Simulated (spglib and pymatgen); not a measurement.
# Er(Al$_{2}$Cu)$_{4}$ in I4/mmm

Space group I4/mmm (No. 139); a = b = 8.8050 Å, c = 5.1084 Å, α = β = γ = 90.00°

```csv
atom,site,symmetry,x,y,z
Er,2a,4/mmm,0.0000,0.0000,0.0000
Al,8i,m2m.,0.0000,0.3475,0.0000
Al,8j,m2m.,0.0000,0.2176,0.5000
Cu,8f,..2/m,0.2500,0.2500,0.2500
```

Problem. Do the factor-group analysis of the Γ-point phonons.

Solution. Point group 4/mmm, 13 atoms in the primitive cell, 39 modes. Γ = 2A1g + 2A2g + 2B1g + 2B2g + 2Eg + A1u + 5A2u + 2B1u + 3B2u + 8Eu. Acoustic: A2u + Eu. IR active: 4A2u + 7Eu. Raman active: 2A1g + 2B1g + 2B2g + 2Eg. Silent: 2A2g + A1u + 2B1u + 3B2u. (Labels as in phonopy's character tables, standard setting.)

Coordinates from mp-1104269 of the Materials Project (computed, not measured). By spglib and pymatgen, symprec 0.01 Å.
